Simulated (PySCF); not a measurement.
H4InNO2, SMILES [NH2][In]([OH])[OH].

Geometry: B3LYP-D3(BJ)/def2-SVP. The def2 effective core potentials stand for the cores of In; spin–orbit coupling is left out. One conformer was computed; it need not be the lowest.

The numbers are results of TDDFT-CAM-B3LYP/def2-SVPD run with PySCF 2.14.0, not measurements.

Vertical excitations. The molecule is in vacuum.

```
state  energy (eV)  λ (nm)      f                                                                  main pairs
-----  -----------  ------  -----  --------------------------------------------------------------------------
S1            4.92     252  0.044                                                              HOMO→LUMO 90 %
S2            5.38     231  0.000                                                            HOMO−1→LUMO 90 %
S3            5.96     208  0.085                                          HOMO−3→LUMO 51 %, HOMO−2→LUMO 34 %
S4            6.21     200  0.085                      HOMO−2→LUMO 42 %, HOMO−3→LUMO 33 %, HOMO−1→LUMO+1 14 %
S5            6.43     193  0.038                                          HOMO→LUMO+1 59 %, HOMO−4→LUMO 26 %
S6            6.79     183  0.139                                          HOMO−4→LUMO 51 %, HOMO→LUMO+1 24 %
S7            7.18     173  0.015                                          HOMO→LUMO+2 46 %, HOMO→LUMO+3 36 %
S8            7.27     171  0.017                   HOMO−2→LUMO+1 55 %, HOMO−3→LUMO+1 22 %, HOMO−1→LUMO+1 8 %
S9            7.37     168  0.025  HOMO→LUMO+3 36 %, HOMO→LUMO+2 23 %, HOMO−1→LUMO+1 15 %, HOMO−2→LUMO+1 10 %
S10           7.47     166  0.142                      HOMO−1→LUMO+1 49 %, HOMO→LUMO+2 16 %, HOMO→LUMO+3 10 %
T1            4.21     295      0                                                              HOMO→LUMO 89 %
T2            4.98     249      0                                                            HOMO−1→LUMO 85 %
T3            5.30     234      0                                                            HOMO−2→LUMO 85 %
T4            5.41     229      0                                                            HOMO−3→LUMO 82 %
```
Triplets are in the Tamm–Dancoff approximation, which puts them higher than full response would, so one can lie above its singlet here.
